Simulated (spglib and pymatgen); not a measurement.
CuSnF₆: a form to analyse

Space group R-3, hexagonal axes (No. 148); a = 5.173 Å, b = 5.173 Å, c = 13.756 Å, α = 90.00°, β = 90.00°, γ = 120.00°

| atom | site | symmetry | x | y | z |
|---|---|---|---|---|---|
| Cu | 3b | -3. | 0.0000 | 0.0000 | 0.5000 |
| Sn | 3a | -3. | 0.0000 | 0.0000 | 0.0000 |
| F | 18f | 1 | 0.0424 | 0.3326 | 0.0830 |

### Question
Compute the powder pattern for Cu Kα radiation (λ = 1.54184 Å).

### Answer
Simulated powder pattern, Cu Kα, λ = 1.54184 Å (kinematic, ideal powder, no thermal factors, no anomalous dispersion; the 30 strongest lines at most, above 1 %, up to 2θ = 90°):

| 2θ (°) | I/Imax (%) | hkl |
|---|---|---|
| 19.36 | 3.2 | (0003) |
| 20.85 | 7.9 | (1 0 -1 1) |
| 23.70 | 100 | (0 1 -1 2) |
| 32.83 | 30 | (1 0 -1 4) |
| 34.68 | 15 | (1 1 -2 0) |
| 38.40 | 1.6 | (0 1 -1 5) |
| 39.30 | 1.1 | (0006) |
| 40.02 | 13 | (2 -1 -1 3)+(1 1 -2 3) |
| 40.81 | 1.4 | (0 2 -2 1) |
| 42.44 | 11 | (2 0 -2 2) |
| 48.50 | 17 | (0 2 -2 4) |
| 53.40 | 28 | (2 -1 -1 6)+(1 1 -2 6) |
| 54.61 | 1.8 | (3 -1 -2 1)+(2 1 -3 1) |
| 55.92 | 15 | (3 -2 -1 2)+(1 2 -3 2) |
| 57.40 | 5.9 | (0 1 -1 8) |
| 60.99 | 11 | (3 -1 -2 4)+(2 1 -3 4) |
| 62.16 | 11 | (3 0 -3 0) |
| 64.63 | 1.1 | (3 -2 -1 5)+(1 2 -3 5) |
| 68.83 | 5.4 | (2 0 -2 8) |
| 71.73 | 1.7 | (1 1 -2 9)+(2 -1 -1 9) |
| 71.78 | 4.0 | (1 0 -1 10) |
| 73.18 | 2.3 | (2 2 -4 0) |
| 76.06 | 2.2 | (0 3 -3 6)+(3 0 -3 6) |
| 78.17 | 7.3 | (4 -1 -3 2)+(3 1 -4 2) |
| 79.43 | 5.1 | (1 2 -3 8)+(3 -2 -1 8) |
| 82.24 | 1.7 | (0 2 -2 10) |
| 82.55 | 3.3 | (1 3 -4 4)+(4 -3 -1 4) |
| 84.52 | 1.6 | (0 0 0 12) |
| 86.38 | 5.5 | (2 2 -4 6)+(4 -2 -2 6) |
| 88.43 | 2.6 | (0 4 -4 2) |

Coordinates from mp-13906 of the Materials Project (computed, not measured). Worked out with spglib and pymatgen to 0.01 Å.
